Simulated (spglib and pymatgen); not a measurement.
An unreduced description of a crystal follows.

```xyz
10
Lattice="4.5450 0.9400 3.7326 -0.3757 -5.6397 1.8778 3.0845 4.4599 -4.8791" Properties=species:S:1:pos:R:3 pbc="T T T"
B      3.8124    -0.5463    -0.1660
B      6.2728     2.7436     0.7614
Ce     4.7306     0.5136     3.2010
Ce     2.2702    -2.7763     2.2736
Rh     4.5427    -2.3063     4.1399
Rh     4.8548    -1.7212     1.2367
Rh     2.7701     0.6286    -1.5686
Rh     2.4581     0.0436     1.3347
Rh     2.5823    -2.1912    -0.6297
Rh     5.0426     1.0986     0.2977
```

Determine the space group and list the independent atoms.

Cubic, point group m-3m, Pearson symbol cP5, cubic perovskite structure; the primitive cell holds 5 atoms. Sites, in one of the equivalent choices of origin:

Space group Pm-3m (No. 221); a = 4.212 Å, b = 4.212 Å, c = 4.212 Å, α = 90.00°, β = 90.00°, γ = 90.00°

```tsv
atom	site	symmetry	x	y	z
Ce	1a	m-3m	0.0000	0.0000	0.0000
B	1b	m-3m	0.5000	0.5000	0.5000
Rh	3c	4/mm.m	0.0000	0.5000	0.5000
```

The structure is the DFT-relaxed one (GGA, GGA+U or r2SCAN) of Materials Project entry mp-510376. (spglib and pymatgen; tolerance 0.01 Å.)
